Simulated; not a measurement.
Space group P-3m1 (No. 164); a = b = 3.5089 Å, c = 7.1824 Å, α = β = 90.00°, γ = 120.00°

```tsv
atom	site	symmetry	x	y	z
Si	1a	-3m.	0.0000	0.0000	0.0000
Se	2d	3m.	0.3333	0.6667	0.2000
```

The cell is strained by -3 % along [110]; perpendicular directions and fractional coordinates are kept.

**Question.** Which space group has the crystal after this change?

**Answer.** Monoclinic, point group 2/m (order 4, from 12), Pearson symbol mS6. Geometry alone; nothing is said of energy. Sites in one of the equivalent settings:

Space group C2/m (No. 12); a = 6.078 Å, b = 3.404 Å, c = 7.182 Å, α = β = γ = 90.00°

```
atom  site  symmetry       x       y       z
----  ----  --------  ------  ------  ------
Si      2a       2/m  0.0000  0.0000  0.0000
Se      4i         m  0.3333  0.0000  0.2000
```

Relaxed structure: PBE, not spin-polarised, no dispersion term. This is a model phase: the elements were set into a structure type, and it need not exist. (spglib and pymatgen; tolerance 0.01 Å.)
